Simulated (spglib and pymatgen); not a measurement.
## K₂MnH₂OF₅ in P2₁/m

Space group P2₁/m (No. 11); a = 5.837 Å, b = 8.237 Å, c = 6.079 Å, α = 90.00°, β = 96.56°, γ = 90.00°

| atom | site | symmetry | x | y | z |
|---|---|---|---|---|---|
| K | 2e | m | 0.5856 | 0.2500 | 0.0201 |
| K | 2e | m | 0.0005 | 0.7500 | 0.4001 |
| Mn | 2d | -1 | 0.5000 | 0.5000 | 0.5000 |
| H | 4f | 1 | 0.1339 | 0.1542 | 0.1260 |
| O | 2e | m | 0.0671 | 0.2500 | 0.0481 |
| F | 2e | m | 0.4494 | 0.2500 | 0.5324 |
| F | 4f | 1 | 0.2943 | 0.5062 | 0.2364 |
| F | 4f | 1 | 0.7428 | 0.0353 | 0.3368 |

Task: How many optical modes are there at Γ, of which symmetry, and which show in IR and Raman spectra?

Result: Point group 2/m, 22 atoms in the primitive cell, 66 modes. Γ = 17Ag + 13Bg + 16Au + 20Bu. Acoustic: Au + 2Bu. IR active: 15Au + 18Bu. Raman active: 17Ag + 13Bg. Silent: none. (Labels as in phonopy's character tables, standard setting.)

Task: Can this crystal be polar, piezoelectric or chiral, and how many independent tensor components has it?

Result: 
| Item | Result |
|---|---|
| Point group | 2/m |
| Centre of inversion | yes |
| Chiral (Sohncke) group | no |
| Spontaneous polarisation | forbidden |
| Dielectric tensor | 4 independent; non-zero ε11, ε22, ε33, ε13 |
| Piezoelectric tensor | all zero |
| Elastic tensor | 13 independent; non-zero C11, C12, C13, C15, C22, C23, C25, C33, C35, C44, C46, C55, C66 |

(Cartesian frame: b along y, a along x; Voigt indices.)

Structure: Materials Project mp-696630, relaxed with DFT. (spglib and pymatgen; tolerance 0.01 Å.)
